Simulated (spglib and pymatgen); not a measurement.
```cif
data_Ba4Cu4Er4S12
_chemical_formula_sum 'Ba4 Er4 Cu4 S12'
_space_group_name_H-M_alt 'Cmcm'
_space_group_IT_number 63
_space_group_name_Hall '-C 2c 2'
_cell_length_a 3.99182
_cell_length_b 13.57671
_cell_length_c 10.13976
_cell_angle_alpha 90.000
_cell_angle_beta 90.000
_cell_angle_gamma 90.000
loop_
_atom_site_label
_atom_site_type_symbol
_atom_site_symmetry_multiplicity
_atom_site_Wyckoff_symbol
_atom_site_fract_x
_atom_site_fract_y
_atom_site_fract_z
_atom_site_occupancy
Ba1 Ba 4 c 0.00000 0.25596 0.25000 1
Er1 Er 4 a 0.00000 0.00000 0.00000 1
Cu1 Cu 4 c 0.00000 0.53274 0.25000 1
S1 S 4 c 0.00000 0.06419 0.75000 1
S2 S 8 f 0.00000 0.62969 0.06175 1
```

How many optical modes are there at Γ, of which symmetry, and which show in IR and Raman spectra?

Point group mmm, 12 atoms in the primitive cell, 36 modes. Γ = 5Ag + 4B1g + B2g + 5B3g + 2Au + 7B1u + 7B2u + 5B3u. Acoustic: B1u + B2u + B3u. IR active: 6B1u + 6B2u + 4B3u. Raman active: 5Ag + 4B1g + B2g + 5B3g. Silent: 2Au. (Labels as in phonopy's character tables, standard setting.)

Which tensor components does the point group allow?


- Point group = mmm
- Centre of inversion = yes
- Chiral (Sohncke) group = no
- Spontaneous polarisation = forbidden
- Dielectric tensor = 3 independent; non-zero ε11, ε22, ε33
- Piezoelectric tensor = all zero
- Elastic tensor = 9 independent; non-zero C11, C12, C13, C22, C23, C33, C44, C55, C66

(Cartesian frame: a along x, b in the xy plane; Voigt indices.)

Coordinates from mp-14969 of the Materials Project (computed, not measured). Worked out with spglib and pymatgen to 0.01 Å.
